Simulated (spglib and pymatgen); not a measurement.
## Eu2CoTe2(SO7)2: a form to analyse

```
CELL_PARAMETERS angstrom
      5.30391     0.00000     0.00000
      0.50646     8.04681     0.00000
      2.32786     3.59810     7.16214
ATOMIC_POSITIONS crystal
  Eu 0.90900 0.74600 0.98990
  Eu 0.09100 0.25400 0.01010
  Co 0.00000 0.00000 0.50000
  Te 0.47950 0.73480 0.64570
  Te 0.52050 0.26520 0.35430
  S  0.22950 0.75420 0.25550
  S  0.77050 0.24580 0.74450
  O  0.09260 0.59370 0.26580
  O  0.90740 0.40630 0.73420
  O  0.12270 0.77680 0.42970
  O  0.87730 0.22320 0.57030
  O  0.51500 0.72820 0.22960
  O  0.48500 0.27180 0.77040
  O  0.18160 0.92180 0.09140
  O  0.81840 0.07820 0.90860
  O  0.26720 0.57300 0.88580
  O  0.73280 0.42700 0.11420
  O  0.73180 0.82650 0.72110
  O  0.26820 0.17350 0.27890
  O  0.24740 0.93230 0.64760
  O  0.75260 0.06770 0.35240
```

Task: Convert this structure to an XYZ file.

Result: 
```xyz
21
Lattice="5.3039 0.0000 0.0000 0.5065 8.0468 0.0000 2.3279 3.5981 7.1621" Properties=species:S:1:pos:R:3 pbc="T T T"
Eu     7.5034     9.5647     7.0898
Eu     0.6348     2.0802     0.0723
Co     1.1639     1.7991     3.5811
Te     4.4185     8.2361     4.6246
Te     3.7198     3.4088     2.5375
S      2.1940     6.9882     1.8299
S      5.9442     4.6567     5.3322
O      1.4106     5.7338     1.9037
O      6.7277     5.9111     5.2584
O      2.0445     7.7969     3.0776
O      6.0937     3.8480     4.0846
O      3.6348     6.6858     1.6444
O      4.5034     4.9591     5.5177
O      1.6428     7.7464     0.6546
O      6.4954     3.8985     6.5075
O      3.7694     7.7980     6.3442
O      4.3688     3.8469     0.8179
O      5.9786     9.2453     5.1646
O      2.1596     2.3996     1.9975
O      3.2919     9.8322     4.6382
O      4.8463     1.8127     2.5239
```

Structure: Materials Project mp-1190438, relaxed with DFT. (spglib and pymatgen; tolerance 0.01 Å.)
